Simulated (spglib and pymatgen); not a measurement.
**K(WO3)6 in P-31m**

Space group P-31m (No. 162); a = 7.4319 Å, b = 7.4319 Å, c = 7.5764 Å, α = 90.00°, β = 90.00°, γ = 120.00°

| atom | site | symmetry | x | y | z |
|---|---|---|---|---|---|
| K | 1b | -3.m | 0.0000 | 0.0000 | 0.5000 |
| W | 6k | ..m | 0.5237 | 0.5237 | 0.2495 |
| O | 3g | ..2/m | 0.5000 | 0.5000 | 0.5000 |
| O | 3f | ..2/m | 0.0000 | 0.5000 | 0.0000 |
| O | 12l | 1 | 0.2155 | 0.4232 | 0.2520 |

In the conventional cell, repeated periodically, the W atom at (0.5237, 0.5237, 0.2495) of the first cell is removed; no atom relaxes.

### Question
Give the symmetry of the changed crystal and its independent sites.

### Answer
Monoclinic, point group m (order 2, from 12), Pearson symbol mS48. Geometry alone; nothing is said of energy. Sites in one of the equivalent settings:

Space group Cm (No. 8); a = 7.4319 Å, b = 12.8725 Å, c = 7.5764 Å, α = β = γ = 90.00°

```json
[
 {"atom": "K", "site": "2a", "symmetry": "m", "x": "0.5000", "y": "0.5000", "z": "0.5000"},
 {"atom": "W", "site": "4b", "symmetry": "1", "x": "0.2382", "y": "0.2382", "z": "0.2495"},
 {"atom": "W", "site": "4b", "symmetry": "1", "x": "0.2618", "y": "0.2618", "z": "0.7505"},
 {"atom": "W", "site": "2a", "symmetry": "m", "x": "0.4763", "y": "0.0000", "z": "0.7505"},
 {"atom": "O", "site": "4b", "symmetry": "1", "x": "0.2500", "y": "0.2500", "z": "0.5000"},
 {"atom": "O", "site": "2a", "symmetry": "m", "x": "0.0000", "y": "0.5000", "z": "0.5000"},
 {"atom": "O", "site": "4b", "symmetry": "1", "x": "0.2500", "y": "0.2500", "z": "0.0000"},
 {"atom": "O", "site": "2a", "symmetry": "m", "x": "0.0000", "y": "0.5000", "z": "0.0000"},
 {"atom": "O", "site": "4b", "symmetry": "1", "x": "0.4961", "y": "0.2884", "z": "0.2520"},
 {"atom": "O", "site": "4b", "symmetry": "1", "x": "0.0039", "y": "0.2116", "z": "0.7480"},
 {"atom": "O", "site": "4b", "symmetry": "1", "x": "0.3194", "y": "0.1038", "z": "0.2520"},
 {"atom": "O", "site": "4b", "symmetry": "1", "x": "0.1806", "y": "0.3962", "z": "0.7480"},
 {"atom": "O", "site": "4b", "symmetry": "1", "x": "0.1846", "y": "0.3922", "z": "0.2520"},
 {"atom": "O", "site": "4b", "symmetry": "1", "x": "0.3154", "y": "0.1078", "z": "0.7480"}
]
```

Coordinates from mp-675140 of the Materials Project (computed, not measured). Worked out with spglib and pymatgen to 0.01 Å.
